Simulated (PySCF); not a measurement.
Gas-phase reaction: SiH2ClNH2 + SiH2Cl2 = Si2N + 3 Cl + 3 H2

Energies from PySCF (xtb for GFN2), thermal terms from the rigid-rotor harmonic-oscillator model, ideal gas at 1 bar. † marks an energy on the PBE0/def2-TZVP geometry and frequencies; other levels use their own. 6-31G* has spherical d functions here. Open shells (unrestricted): Si2N (multiplicity 2), Cl (multiplicity 2); the rest are closed-shell singlets. GFN2 has no spin-polarisation term. Spin-orbit splitting is ignored; it lowers the true energy and changes the entropy of Si2N, Cl. B3LYP is the form with VWN-RPA correlation. SiH2ClNH2: computed as isolated molecules; such fragments, hydroxides, amides, oligomers or adducts are transient or little studied in the gas.

```json
[
 {"level": "B3LYP/6-31G*", "ΔH°(298 K), kJ": "…"},
 {"level": "BLYP/def2-TZVP†", "ΔH°(298 K), kJ": "1172"},
 {"level": "GFN2-xTB", "ΔH°(298 K), kJ": "…"},
 {"level": "PBE/def2-TZVP†", "ΔH°(298 K), kJ": "1299"},
 {"level": "PBE0/def2-QZVP†", "ΔH°(298 K), kJ": "1341"},
 {"level": "PBE0/def2-SVP†", "ΔH°(298 K), kJ": "1327"},
 {"level": "r2SCAN/def2-TZVP†", "ΔH°(298 K), kJ": "…"},
 {"level": "LDA/def2-TZVP†", "ΔH°(298 K), kJ": "…"},
 {"level": "ωB97M-V/def2-TZVP†", "ΔH°(298 K), kJ": "1335"},
 {"level": "ωB97X-V/def2-TZVP†", "ΔH°(298 K), kJ": "1368"}
]
```

Complete the blanks.


- B3LYP/6-31G*, ΔH°(298 K), kJ: 1185
- GFN2-xTB, ΔH°(298 K), kJ: 1432
- r2SCAN/def2-TZVP†, ΔH°(298 K), kJ: 1334
- LDA/def2-TZVP†, ΔH°(298 K), kJ: 1517
